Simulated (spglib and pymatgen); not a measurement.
Film: LuNiGe2, Cmcm (No. 63), a = 3.9204 Å, b = 16.7192 Å, c = 4.0264 Å, α = β = γ = 90.00°.

Substrate: GaAs, F-43m (No. 216), a = b = c = 5.7502 Å, α = β = γ = 90.00°; face (110).

Q: How well do low-index faces of LuNiGe2 match GaAs (110)? Give a small common cell within about 3 % in length and 1 % in angle.

A: Several could match; the one computed here: lattice matching after Zur and McGill, cells up to 250 Å², about 3 % in length and 1 % in angle, strain as put on the film; geometry alone, chemistry at the interface ignored.

| film face | film meshes | substrate meshes | area (Å²) | side 1 (Å) | side 2 (Å) | angle (°) | strain 1 (%) | strain 2 (%) |
|---|---|---|---|---|---|---|---|---|
| (100) | 2 | 6 | 140.3 | 8.13 | 17.72 | 76.7 | +1.0 | +3.1 |
| (010) | 3 | 2 | 46.8 | 4.07 | 11.50 | 90.0 | +1.0 | -2.2 |
| (001) | 3 | 4 | 93.5 | 9.96 | 9.96 | 70.5 | -2.6 | -2.6 |
| (110) | 2 | 3 | 70.1 | 4.07 | 17.25 | 90.0 | +1.0 | +0.5 |

GaAs: Coordinates from mp-2534 of the Materials Project (computed, not measured).

Structure: Materials Project mp-1095125, relaxed with DFT. Analysis: spglib and pymatgen, 0.01 Å.
